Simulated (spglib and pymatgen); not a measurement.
This cell was written in a non-standard basis with a shifted origin.

```
CELL_PARAMETERS angstrom
      6.45422     0.00000     0.00000
      2.53018     6.37581    -5.98547
     -2.53018     0.00000     5.98547
ATOMIC_POSITIONS crystal
  Os 0.68265 0.82472 0.85547
  Os 0.68265 0.31552 0.84627
  Os 0.10901 0.32472 0.25511
  Os 0.10901 0.81552 0.24591
  Sb 0.53980 0.68474 0.29466
  Sb 0.53980 0.45550 0.56542
  Sb 0.25186 0.95550 0.80672
  Sb 0.25186 0.18474 0.53596
  Se 0.74536 0.95462 0.36740
  Se 0.74536 0.18562 0.09840
  Se 0.04630 0.45462 0.00298
  Se 0.04630 0.68562 0.73398
```

Q: Find the space group, the conventional cell and the occupied Wyckoff positions.

A: Monoclinic, point group 2/m, Pearson symbol mP12; the primitive cell holds 12 atoms. Sites, in one of the equivalent choices of origin:

Space group P2₁/c (No. 14); a = 6.4542 Å, b = 6.3758 Å, c = 6.4983 Å, α = 90.00°, β = 112.91°, γ = 90.00°

| atom | site | symmetry | x | y | z |
|---|---|---|---|---|---|
| Sb | 4e | 1 | 0.1440 | 0.3646 | 0.3793 |
| Os | 4e | 1 | 0.7132 | 0.4954 | 0.1998 |
| Se | 4e | 1 | 0.6505 | 0.1345 | 0.3178 |

The structure is the DFT-relaxed one (GGA, GGA+U or r2SCAN) of Materials Project entry mp-1101771. By spglib and pymatgen, symprec 0.01 Å.
